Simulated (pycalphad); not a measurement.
An equivalent pycalphad script:

```python
from pycalphad import Database, equilibrium, calculate, variables as v
import numpy as np
db = Database('COST507.tdb')
comps = ['AL', 'LI', 'VA']
phases = ['AL2LI3', 'AL4LI9', 'ALLI', 'BCC_A2', 'FCC_A1', 'LIQUID']
eq = equilibrium(db, comps, phases, {v.X('LI'): 0.913, v.T: np.arange(1600, 349, -40), v.P: 101325, v.N: 1}, output=['HM', 'SM'])
```

All values are pycalphad results on the COST 507 light-alloy database (1999) (1 atm), not direct measurements. The database dates from 1999; later assessments differ in places, in temperatures and in the compounds included. Phase fractions are per mole of atoms.

Results at three of the temperatures:

```
T = 960.00 K, P = 101325 Pa, N = 1 mol of atoms
G = -47816 J/mol, H = 19641 J/mol, S = 70.27 J/(mol K)  (SER reference)
chemical potentials (J/mol): Al -77158, Li -45020
phase             fraction      x(Al)      x(Li)
LIQUID              1.0000     0.0870     0.9130
```

```
T = 800.00 K, P = 101325 Pa, N = 1 mol of atoms
G = -36984 J/mol, H = 14988 J/mol, S = 64.96 J/(mol K)  (SER reference)
chemical potentials (J/mol): Al -65586, Li -34259
phase             fraction      x(Al)      x(Li)
LIQUID              1.0000     0.0870     0.9130
```

```
T = 400.00 K, P = 101325 Pa, N = 1 mol of atoms
G = -15460 J/mol, H = -1370 J/mol, S = 35.23 J/(mol K)  (SER reference)
chemical potentials (J/mol): Al -51240, Li -12051
phase             fraction      x(Al)      x(Li)
BCC_A2              0.7180   0.000308     0.9997
AL4LI9              0.2820     0.3077     0.6923
```

Changes of the phase set, refined by bisection:

| T (°C) | phases above | phases below |
|---|---|---|
| 333.3 | LIQUID | AL4LI9 + LIQUID |
| 174.7 | AL4LI9 + LIQUID | AL4LI9 + BCC_A2 |

Database names, with the compositions (at.%) that they take in these runs: AL4LI9: Li 69 Al 31. BCC_A2 is bcc.
